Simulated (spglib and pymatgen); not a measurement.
```cif
data_In18O36Te3
_chemical_formula_sum 'In18 Te3 O36'
_space_group_name_H-M_alt 'R-3 :H'
_space_group_IT_number 148
_space_group_name_Hall '-R 3'
_cell_length_a 9.48374
_cell_length_b 9.48374
_cell_length_c 9.03466
_cell_angle_alpha 90.000
_cell_angle_beta 90.000
_cell_angle_gamma 120.000
loop_
_atom_site_label
_atom_site_type_symbol
_atom_site_symmetry_multiplicity
_atom_site_Wyckoff_symbol
_atom_site_fract_x
_atom_site_fract_y
_atom_site_fract_z
_atom_site_occupancy
In1 In 18 f 0.29672 0.41545 0.02174 1
Te1 Te 3 a 0.00000 0.00000 0.00000 1
O1 O 18 f 0.18424 0.15536 0.11538 1
O2 O 18 f 0.02237 0.22099 0.39649 1
```

**Question.** Can this crystal be polar, piezoelectric or chiral, and how many independent tensor components has it?

**Answer.** 
```
Quantity                                                                                                              Value
------------------------  -------------------------------------------------------------------------------------------------
Point group                                                                                                              -3
Centre of inversion                                                                                                     yes
Chiral (Sohncke) group                                                                                                   no
Spontaneous polarisation                                                                                          forbidden
Dielectric tensor                                                                     2 independent; non-zero ε11, ε22, ε33
Piezoelectric tensor                                                                                               all zero
Elastic tensor            7 independent; non-zero C11, C12, C13, C14, C15, C22, C23, C24, C25, C33, C44, C46, C55, C56, C66
```

(Cartesian frame: a along x, b in the xy plane; Voigt indices.)

Structure: Materials Project mp-22189, relaxed with DFT. (spglib and pymatgen; tolerance 0.01 Å.)
